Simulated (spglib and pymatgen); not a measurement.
TiTe structure problem

The cell below is in an arbitrary setting: basis, origin, orientation and order of atoms are not standard.

```
TiTe
1.0
    1.37445     2.84977    -1.86152
    3.02861     2.54776     6.13648
    6.35235     2.30369     4.59741
Te Ti
2 2
Direct
  0.61713   0.70725   0.14320
  0.95046   0.87392   0.47653
  0.28379   0.29058   0.80986
  0.28379   0.79058   0.80986
```

Determine the space group and list the independent atoms.

Hexagonal, point group 6/mmm, Pearson symbol hP4, NiAs type structure; the primitive cell holds 4 atoms. Sites, in one of the equivalent choices of origin:

Space group P6₃/mmc (No. 194); a = b = 3.671 Å, c = 7.302 Å, α = β = 90.00°, γ = 120.00°

| atom | site | symmetry | x | y | z |
|---|---|---|---|---|---|
| Ti | 2a | -3m. | 0.0000 | 0.0000 | 0.0000 |
| Te | 2d | -6m2 | 0.6667 | 0.3333 | 0.2500 |

Structure: Materials Project mp-567832, relaxed with DFT. Analysis: spglib and pymatgen, 0.01 Å.
